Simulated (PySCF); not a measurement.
Gas-phase reaction: Ge2O2 + 2 F2O ⇌ 2 GeO2 + 2 F2

Computed with PySCF and rigid-rotor harmonic-oscillator thermochemistry at 1 bar. † marks an energy on the PBE0/def2-TZVP geometry and frequencies; other levels use their own. All species are closed-shell singlets. B3LYP is the form with VWN-RPA correlation. Ge: all electrons, no relativistic terms. Ge2O2, GeO2: computed as isolated molecules; such fragments, hydroxides, amides, oligomers or adducts are transient or little studied in the gas. The harmonic model lacks anharmonicity and excited electronic states, which grow with temperature; levels with a mode under 35 cm⁻¹ are left out.

```tsv
level	ΔE electronic, kJ	ΔH°(298 K), kJ	ΔS°(298 K), J/K	ΔG°(1400 K), kJ
B3LYP/def2-TZVP†	95	95	103	-52
BLYP/def2-TZVP†	60	59	103	-87
HF/def2-TZVP†	158	157	103	11
PBE/def2-SVP	119	120	100	-20
LDA/def2-TZVP†	148	148	103	1
ωB97X-V/def2-TZVP†	129	129	103	-18
```
ΔH° is lowest at BLYP/def2-TZVP† and highest at HF/def2-TZVP†. No reference value is set beside these.
